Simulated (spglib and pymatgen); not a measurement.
## GaPO₄: a form to analyse

The cell below is in an arbitrary setting: basis, origin, orientation and order of atoms are not standard.

```cif
data_Ga3O12P3
_chemical_formula_sum 'Ga3 O12 P3'
_space_group_name_H-M_alt 'P 1'
_space_group_IT_number 1
_cell_length_a 12.12252
_cell_length_b 8.48067
_cell_length_c 11.08970
_cell_angle_alpha 90.000
_cell_angle_beta 23.822
_cell_angle_gamma 110.474
loop_
_space_group_symop_operation_xyz
  'x, y, z'
loop_
_atom_site_label
_atom_site_type_symbol
_atom_site_fract_x
_atom_site_fract_y
_atom_site_fract_z
_atom_site_occupancy
Ga1 Ga 0.45104 0.41208 0.66074 1
Ga2 Ga 0.45104 0.95675 0.99407 1
Ga3 Ga 0.81703 0.86741 0.96142 1
O1 O 0.17692 0.00374 0.20927 1
O2 O 0.14025 0.73319 0.91260 1
O3 O 0.40194 0.49931 0.31758 1
O4 O 0.04720 0.68631 0.52681 1
O5 O 0.14025 0.32485 0.36379 1
O6 O 0.22451 0.13785 0.42504 1
O7 O 0.22451 0.00445 0.68284 1
O8 O 0.44740 0.54548 0.79328 1
O9 O 0.04720 0.27868 0.93568 1
O10 O 0.44740 0.81971 0.86881 1
O11 O 0.17692 0.09097 0.99379 1
O12 O 0.40194 0.82042 0.43543 1
P1 P 0.45153 0.95724 0.49358 1
P2 P 0.81605 0.86692 0.46240 1
P3 P 0.45153 0.41208 0.16025 1
```

Question: Reduce this cell to its standard setting and name the space group.

Answer: Trigonal, point group 32, Pearson symbol hP18; the primitive cell holds 18 atoms. Sites, in one of the equivalent choices of origin:

Space group P3₁21 (No. 152); a = b = 4.896 Å, c = 11.090 Å, α = β = 90.00°, γ = 120.00°

```json
[
 {"atom": "Ga", "site": "3b", "symmetry": ".2.", "x": "0.5447", "y": "0.5447", "z": "0.5000"},
 {"atom": "P", "site": "3a", "symmetry": ".2.", "x": "0.5452", "y": "0.5452", "z": "0.0000"},
 {"atom": "O", "site": "6c", "symmetry": "1", "x": "0.4076", "y": "0.2742", "z": "0.3711"},
 {"atom": "O", "site": "6c", "symmetry": "1", "x": "0.3211", "y": "0.4083", "z": "0.1077"}
]
```

Coordinates from mp-4122 of the Materials Project (computed, not measured). (spglib and pymatgen; tolerance 0.01 Å.)
